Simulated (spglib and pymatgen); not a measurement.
## Er₂AlFe₃ structure problem

```cif
data_Al3Er6Fe9
_chemical_formula_sum 'Er6 Al3 Fe9'
_space_group_name_H-M_alt 'R-3m :H'
_space_group_IT_number 166
_space_group_name_Hall '-R 3 2"'
_cell_length_a 5.22450
_cell_length_b 5.22450
_cell_length_c 12.88893
_cell_angle_alpha 90.000
_cell_angle_beta 90.000
_cell_angle_gamma 120.000
loop_
_atom_site_label
_atom_site_type_symbol
_atom_site_symmetry_multiplicity
_atom_site_Wyckoff_symbol
_atom_site_fract_x
_atom_site_fract_y
_atom_site_fract_z
_atom_site_occupancy
Er1 Er 6 c 0.00000 0.00000 0.37763 1
Al1 Al 3 a 0.00000 0.00000 0.00000 1
Fe1 Fe 9 d 0.50000 0.50000 0.50000 1
```

Which lines does a powder of this crystal give with neutron radiation (λ = 1.5401 Å)?

Simulated powder pattern, neutron, λ = 1.5401 Å (kinematic, ideal powder, no thermal factors, coherent scattering alone; the 30 strongest lines at most, above 1 %, up to 2θ = 90°):

```
2θ (°)  d (Å)  I/Imax (%)                    hkl
------  -----  ----------  ---------------------
20.65   4.296          19                 (0003)
24.00   3.703         6.1             (0 1 -1 2)
34.12   2.625          49             (1 0 -1 4)
34.29   2.612         9.5             (1 1 -2 0)
40.22   2.240          48             (0 1 -1 5)
40.36   2.232          84             (1 1 -2 3)
40.44   2.228         100             (0 2 -2 1)
42.01   2.148          22                 (0006)
42.29   2.135          74             (2 0 -2 2)
49.15   1.852          14             (0 2 -2 4)
53.86   1.700         8.0             (2 0 -2 5)
55.31   1.659         5.1             (1 1 -2 6)
60.98   1.518         3.5             (0 1 -1 8)
61.30   1.511          36             (2 1 -3 4)
61.41   1.508         3.5             (3 0 -3 0)
65.06   1.432          16                 (0009)
65.26   1.428          42             (0 2 -2 7)
65.42   1.425          43             (1 2 -3 5)
65.52   1.423          38  (3 0 -3 3)+(0 3 -3 3)
71.86   1.312          69             (2 0 -2 8)
72.25   1.306          69             (2 2 -4 0)
76.08   1.250          12             (2 2 -4 3)
82.09   1.173         4.7             (1 2 -3 8)
82.38   1.169          24             (1 3 -4 4)
85.51   1.134          12            (0 1 -1 11)
86.08   1.128          31             (3 1 -4 5)
86.22   1.127          33             (4 0 -4 1)
86.88   1.120          30            (0 2 -2 10)
87.26   1.116          46             (2 2 -4 6)
87.45   1.114          26             (0 4 -4 2)
```

Coordinates from mp-1225058 of the Materials Project (computed, not measured). Worked out with spglib and pymatgen to 0.01 Å.
